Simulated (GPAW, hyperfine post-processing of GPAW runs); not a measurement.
# Reading the 7Li spectrum of Li2CrO3

Calculated values: DFT, revPBE+U, plane-wave PAW, GPAW setups, collinear spin, scalar-relativistic (GPAW), contact and point-dipole shifts scaled to 320 K with Θ = 0 K (a pure Curie law); spin-only moments, above the ordering temperature.

```cif
data_structure
_symmetry_space_group_name_H-M 'P 1'
_symmetry_Int_Tables_number 1
_cell_length_a 5.0237
_cell_length_b 5.0237
_cell_length_c 4.9994
_cell_angle_alpha 100.741
_cell_angle_beta 100.741
_cell_angle_gamma 118.274
_cell_volume 103.53
loop_
_atom_site_label
_atom_site_type_symbol
_atom_site_fract_x
_atom_site_fract_y
_atom_site_fract_z
_atom_site_occupancy
Cr1 Cr 0.09185 0.90984 0.99638 1
Cr2 Cr 0.90984 0.09185 0.49638 1
O3 O 0.29623 0.15544 0.77579 1
O4 O 0.01180 0.51950 0.76902 1
O5 O 0.15544 0.29623 0.27579 1
O6 O 0.51950 0.01180 0.26902 1
O7 O 0.71051 0.86208 0.74790 1
O8 O 0.86208 0.71051 0.24790 1
Li9 Li 0.75353 0.26307 0.00880 1
Li10 Li 0.43198 0.59657 0.00431 1
Li11 Li 0.59657 0.43198 0.50431 1
Li12 Li 0.26307 0.75353 0.50880 1
```

7Li MAS at 11.7 T (193.6 MHz), 60 kHz, 320 K; contact and dipolar shift alone, no orbital or quadrupolar part; lines under 1.5 % of the strongest are left out. Lines of the NMR spectrum (strongest = 100):

```
position (ppm)  intensity
        -549.4        5.6
        -239.5        100
         -13.6        2.7
          70.4        7.0
         296.3         20
         606.2         70
         916.1         16
        1226.0        4.7
```

Q: Find the isotropic shifts among the lines and assign them to the Li sites.

Sidebands are spaced by 310 ppm (the spinning rate over the resonance of 193.6 MHz). An isotropic line need not be the tallest: it is the area-weighted centre of its own family of sidebands, and the one that stays put when the rate is changed. Isotropic shifts: -239 ppm for atom 9 and the 1 atom equivalent to it (7 Cr through links of 88 to 95° (10) and 168 to 171° (2)), reduced anisotropy -288 ppm; 606 ppm for atom 10 and the 1 atom equivalent to it (7 Cr through links of 86 to 95° (9), 102° (1) and 172° (2)), reduced anisotropy 526 ppm. The families' total areas stand as 1:1; where areas are equal the match rests on the calculation.

Wall times in the study that this comes from, which may hold more runs than are used here (GPAW, SCF, Li2CrO3, 12 atoms, k-mesh 5×5×4), all on 4 MPI ranks of Arm Neoverse V1, shared host:

| level | cutoff | runs | wall time |
| --- | --- | --- | --- |
| revPBE+U, spin-polarised | 500 eV | 4 | 4.8 to 6.7 min each |
| LDA+U, spin-polarised | 500 eV | 1 | 4.5 min |
| revPBE+U, spin-polarised | 650 eV | 1 | 6.9 min |

[Logs are printed without paths, hosts, clocks, repeated set-up lines and the standing remarks that a program may print on its own settings, such as how far it seeks lower states.]

[Hosts, paths, dates, database ids (printed as entryN), source tags and the programs' standing remarks are cut or masked in the printed files.]
